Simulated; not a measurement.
Isomers of C2H3BO. All species are isolated molecules in the gas phase. One relaxed conformer stands for each flexible species; it need not be the lowest. Strings in code marks are SMILES.

Quantity: electronic energy of isomers of C2H3BO relative to `C=CB=O`, in kcal/mol. The restricted reference of `C=CB=O`, `C=C=BO` and `B=C=CO` is unstable towards unrestricted orbitals.

A: `B=CC=O`
B: `OC1=CB1` (H–O–C–C torsion 180°)
C: `B=C=CO`
D: `[H]/B=C1\CO1`
E: `B1[C@@H]2O[C@H]12`
F: `C=C=BO`

Rank these by electronic energy of isomers of C2H3BO relative to `C=CB=O` (lowest first), as frozen-core CCSD(T)/cc-pVTZ // PBE-D3(BJ)/def2-TZVP gives it.

F (53.4 kcal/mol), B (62.0 kcal/mol), A (73.6 kcal/mol), C (85.6 kcal/mol), E (98.7 kcal/mol), D (114.7 kcal/mol)
